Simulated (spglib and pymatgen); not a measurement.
This cell was written in a non-standard basis with a shifted origin.

```xyz
8
Lattice="-1.7293 -9.8340 0.0000 -1.7293 9.8340 0.0000 0.0000 0.0000 -4.3106" Properties=species:S:1:pos:R:3 pbc="T T T"
Ir    -2.0255    -4.7527    -3.7489
Ir    -2.0255    -2.5353    -1.5936
Ir    -2.0255    -0.3490    -3.7489
Ir    -2.0255    -6.9390    -1.5936
Zr    -2.0255     4.9875    -1.5936
Zr    -2.0255     2.3551    -3.7489
Zr    -0.2962     0.1909    -1.5936
Zr    -2.0255     7.3925    -3.7489
```

**Question.** What is the symmetry of this crystal? Give space group, standard cell and sites.

**Answer.** Orthorhombic, point group mmm, Pearson symbol oS16; the primitive cell holds 8 atoms. Sites, in one of the equivalent choices of origin:

Space group Cmcm (No. 63); a = 3.4586 Å, b = 19.6680 Å, c = 4.3106 Å, α = β = γ = 90.00°

```tsv
atom	site	symmetry	x	y	z
Zr	4c	m2m	0.0000	0.6950	0.2500
Zr	4c	m2m	0.0000	0.4389	0.2500
Ir	4c	m2m	0.0000	0.0564	0.2500
Ir	4c	m2m	0.0000	0.1675	0.7500
```

The structure is the DFT-relaxed one (GGA, GGA+U or r2SCAN) of Materials Project entry mp-568992. Worked out with spglib and pymatgen to 0.01 Å.
